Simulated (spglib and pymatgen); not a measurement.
**Ce(CuSn)2 in P4/nmm**

Space group P4/nmm, origin choice 1 (No. 129); a = b = 4.468 Å, c = 10.572 Å, α = β = γ = 90.00°

```csv
atom,site,symmetry,x,y,z
Ce,2c,4mm,0.0000,0.5000,0.2391
Cu,2a,-4m2,0.0000,0.0000,0.0000
Cu,2c,4mm,0.5000,0.0000,0.3648
Sn,2b,-4m2,0.5000,0.5000,0.5000
Sn,2c,4mm,0.5000,0.0000,0.1258
```

Do the factor-group analysis of the Γ-point phonons.

Point group 4/mmm, 10 atoms in the primitive cell, 30 modes. Γ = 3A1g + 2B1g + 5Eg + 5A2u + 5Eu. Acoustic: A2u + Eu. IR active: 4A2u + 4Eu. Raman active: 3A1g + 2B1g + 5Eg. Silent: none. (Labels as in phonopy's character tables, standard setting.)

Which tensor components does the point group allow?


```
Property                                                                                Value
------------------------  -------------------------------------------------------------------
Point group                                                                             4/mmm
Centre of inversion                                                                       yes
Chiral (Sohncke) group                                                                     no
Spontaneous polarisation                                                            forbidden
Dielectric tensor                                       2 independent; non-zero ε11, ε22, ε33
Piezoelectric tensor                                                                 all zero
Elastic tensor            6 independent; non-zero C11, C12, C13, C22, C23, C33, C44, C55, C66
```

(Cartesian frame: a along x, b in the xy plane; Voigt indices.)

Coordinates from mp-1080173 of the Materials Project (computed, not measured). Worked out with spglib and pymatgen to 0.01 Å.
